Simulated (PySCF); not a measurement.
Gas-phase reaction: 5 SiH4 + 4 C3H5 (allyl) = 4 (CH3)3SiH + Si

Energies from PySCF, thermal terms from the rigid-rotor harmonic-oscillator model, ideal gas at 1 bar. S°(298 K) at PBE0/def2-TZVP differs from the NASA 1993 table for C3H5 (allyl) (-17 J/mol/K); whether the harmonic model or the table's entry is off was not settled. † marks an energy on the PBE0/def2-TZVP geometry and frequencies; other levels use their own. MP2 freezes the core. 6-31G* has spherical d functions here. Open shells (unrestricted): C3H5 (allyl) (multiplicity 2), Si (multiplicity 3, electronic degeneracy 9); the rest are closed-shell singlets. Spin-orbit splitting is ignored; it lowers the true energy and changes the entropy of Si. B3LYP is the form with VWN-RPA correlation. MP2 isn't extrapolated to the basis-set limit; its ΔH°(298 K) is -1044.0 kJ in def2-SVP and -1138.5 kJ in def2-TZVPP. The harmonic model lacks anharmonicity and excited electronic states, which grow with temperature; levels with a mode under 35 cm⁻¹ are left out. Internal rotation in (CH3)3SiH is treated as a harmonic vibration of one conformer, which makes the entropy rough. Warning, spin contamination: C3H5 (allyl) (HF/6-31G*, MP2/def2-TZVPP†).

ΔH° and ΔS° at 298 K: B3LYP/6-31G* -836 kJ, -557 J/K; BLYP/def2-TZVP† -735 kJ, -560 J/K; HF/6-31G* -635 kJ, -568 J/K; M06-2X/def2-TZVP† -1002 kJ, -560 J/K; MP2/def2-TZVPP† -1138 kJ, -560 J/K.

With the heat capacities included, give log10 K (1 bar) at 500, 1200, 1600, 1800, 2000 K from B3LYP/6-31G*, BLYP/def2-TZVP†, HF/6-31G*, M06-2X/def2-TZVP†, MP2/def2-TZVPP†.


```json
[
 {"T (K)": "500", "B3LYP/6-31G*": "58.4", "BLYP/def2-TZVP†": "47.7", "HF/6-31G*": "36.8", "M06-2X/def2-TZVP†": "75.6", "MP2/def2-TZVPP†": "89.9"},
 {"T (K)": "1200", "B3LYP/6-31G*": "8.2", "BLYP/def2-TZVP†": "3.9", "HF/6-31G*": "-1.3", "M06-2X/def2-TZVP†": "15.5", "MP2/def2-TZVPP†": "21.4"},
 {"T (K)": "1600", "B3LYP/6-31G*": "-0.5", "BLYP/def2-TZVP†": "-3.7", "HF/6-31G*": "-7.8", "M06-2X/def2-TZVP†": "5.0", "MP2/def2-TZVPP†": "9.5"},
 {"T (K)": "1800", "B3LYP/6-31G*": "-3.4", "BLYP/def2-TZVP†": "-6.2", "HF/6-31G*": "-10.0", "M06-2X/def2-TZVP†": "1.6", "MP2/def2-TZVPP†": "5.5"},
 {"T (K)": "2000", "B3LYP/6-31G*": "-5.6", "BLYP/def2-TZVP†": "-8.1", "HF/6-31G*": "-11.7", "M06-2X/def2-TZVP†": "-1.1", "MP2/def2-TZVPP†": "2.4"}
]
```
